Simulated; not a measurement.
The lowest singlet and triplet of C2H4 (SMILES [CH]C); geometries from B3LYP-D3(BJ)/def2-TZVP, each state relaxed from the structure named, with no frequency check.
Singlet at the triplet's geometry (charge 0, multiplicity 1):
```xyz
6

C      0.793    -0.289    -0.109
C     -0.594     0.139     0.044
H      1.753     0.141     0.140
H     -0.865     0.298     1.098
H     -1.283    -0.614    -0.352
H     -0.800     1.076    -0.493
```

A positive gap puts the triplet lower; no zero-point energy. R- takes a restricted singlet. U- takes an unrestricted singlet (broken symmetry where lower, unprojected). The triplet is unrestricted in single-reference levels. Active spaces average the two states.

Correlated levels freeze the cores.

The values were computed with Gaussian orbitals. Values without a source in brackets are computed.

| level | gap E(singlet) − E(triplet), vertical, at the triplet's geometry (kJ/mol) |
|---|---|
| R-r2SCAN/def2-TZVPP | 117.0 |
| R-B3LYP/def2-TZVPP | 76.4 |
| U-B3LYP/def2-TZVPP (spin-contaminated) | 25.1 |
| U-B2PLYP/def2-TZVPP (spin-contaminated) | 30.5 |
| U-MP2/cc-pVDZ (spin-contaminated) | 55.7 |
| U-CCSD/cc-pVDZ (spin-contaminated) | 39.7 |
| R-CCSD/cc-pVTZ | 82.4 |
| U-CCSD(T)/cc-pVQZ (spin-contaminated) | [?] |
| FIC-MRCISD+Q on SA-CASSCF(2,2)/cc-pVTZ | [?] |

Some entries are withheld; supply them.


- U-CCSD(T)/cc-pVQZ (spin-contaminated), gap E(singlet) − E(triplet), vertical, at the triplet's geometry (kJ/mol): 28.8
- FIC-MRCISD+Q on SA-CASSCF(2,2)/cc-pVTZ, gap E(singlet) − E(triplet), vertical, at the triplet's geometry (kJ/mol): 72.9

Doubts at one or more of the structures used: a restricted determinant that unrestricted orbitals would lower (R-r2SCAN/def2-TZVPP, R-B3LYP/def2-TZVPP, R-CCSD/cc-pVTZ); the program's own flag: other amplitudes (U-CCSD/cc-pVDZ (spin-contaminated), U-CCSD(T)/cc-pVQZ (spin-contaminated)).
